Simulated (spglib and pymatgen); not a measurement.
Space group Pnma (No. 62); a = 7.339 Å, b = 6.919 Å, c = 5.572 Å, α = β = γ = 90.00°

```csv
atom,site,symmetry,x,y,z
Yb,4c,.m.,0.0224,0.2500,0.6340
Si,4c,.m.,0.3766,0.2500,0.3683
Pd,8d,1,0.1711,0.0517,0.1048
```

**Question.** Do the factor-group analysis of the Γ-point phonons.

**Answer.** Point group mmm, 16 atoms in the primitive cell, 48 modes. Γ = 7Ag + 5B1g + 7B2g + 5B3g + 5Au + 7B1u + 5B2u + 7B3u. Acoustic: B1u + B2u + B3u. IR active: 6B1u + 4B2u + 6B3u. Raman active: 7Ag + 5B1g + 7B2g + 5B3g. Silent: 5Au. (Labels as in phonopy's character tables, standard setting.)

**Question.** Can this crystal be polar, piezoelectric or chiral, and how many independent tensor components has it?

**Answer.** 
- Point group: mmm
- Centre of inversion: yes
- Chiral (Sohncke) group: no
- Spontaneous polarisation: forbidden
- Dielectric tensor: 3 independent; non-zero ε11, ε22, ε33
- Piezoelectric tensor: all zero
- Elastic tensor: 9 independent; non-zero C11, C12, C13, C22, C23, C33, C44, C55, C66

(Cartesian frame: a along x, b in the xy plane; Voigt indices.)

Structure: Materials Project mp-1189833, relaxed with DFT. Worked out with spglib and pymatgen to 0.01 Å.
